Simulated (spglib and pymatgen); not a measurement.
Space group R-3m, hexagonal axes (No. 166); a = 3.992 Å, b = 3.992 Å, c = 22.490 Å, α = 90.00°, β = 90.00°, γ = 120.00°

```csv
atom,site,symmetry,x,y,z
Ho,3a,-3m,0.0000,0.0000,0.0000
Tl,3b,-3m,0.0000,0.0000,0.5000
S,6c,3m,0.0000,0.0000,0.2677
```

Question: Describe the stacking of atomic layers parallel to (001) and the surface mesh of an ideal cut.

Answer: Surface mesh 3.992 Å × 3.992 Å, angle 120.0°, area 13.80 Å². The stacking repeats (up to a lateral shift) every 7.497 Å. Layers (atoms within 0.1 Å grouped), per mesh:

```tsv
layer	height (Å)	atoms	gap to next (Å)
1	0.00	S	1.48
2	1.48	Ho	1.48
3	2.95	S	2.27
4	5.22	Tl	2.27
```

Structure: Materials Project mp-1007665, relaxed with DFT. By spglib and pymatgen, symprec 0.01 Å.
